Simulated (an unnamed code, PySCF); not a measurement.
Potential energy curve for Ga2, triplet.

Computed with: UCCSDT = CCSDT on UHF/aug-cc-pVDZ, cores with 3d frozen (unnamed code); UKS-B3LYP/6-31G* = PySCF 2.14.0 with unrestricted B3LYP/6-31G*, spherical d; UKS-PBE = unrestricted PBE/aug-cc-pVDZ in the unnamed code; NEVPT2 = SC NEVPT2 on CASSCF(6,8)/aug-cc-pVDZ, cores with 3d frozen (unnamed code).

Energies are in eV, each relative to the lowest point of its own curve near equilibrium.

```
R / Å  UCCSDT  UKS-B3LYP/6-31G*  UKS-PBE  NEVPT2
-----  ------  ----------------  -------  ------
2.64    0.027               ___    0.015   0.030
2.70      ___             0.004    0.000   0.007
2.80    0.000             0.000      ___   0.000
2.86    0.012             0.011    0.015   0.011
3.01    0.075             0.071    0.078   0.072
3.09    0.121             0.116    0.124   0.119
3.31    0.274             0.264    0.271   0.270
3.70    0.553             0.556    0.551   0.547
4.09    0.782             0.825    0.803   0.774
4.53    0.959             1.072    1.035   0.953
4.94      ___             1.192    1.202       —
5.31    1.104             1.245    1.320       —
5.90    1.141             1.284    1.451       —
6.58    1.158             1.302    1.513       —
7.37      ___             1.309      ___       —
7.93    1.169             1.311    1.540       —
```

Question: Fill in the missing entries.

Answer: 
- 2.64, UKS-B3LYP/6-31G*: 0.023
- 2.70, UCCSDT: 0.005
- 2.80, UKS-PBE: 0.002
- 4.94, UCCSDT: 1.056
- 7.37, UCCSDT: 1.166
- 7.37, UKS-PBE: 1.534

Dashes: no converged value, or the column stops at the first point that the program doubted or that broke a chosen test of continuity, which isn't proof of a fault.

The scan ran from 2.17 to 7.93 Å; beyond the distances shown full CI changes its symmetry label.
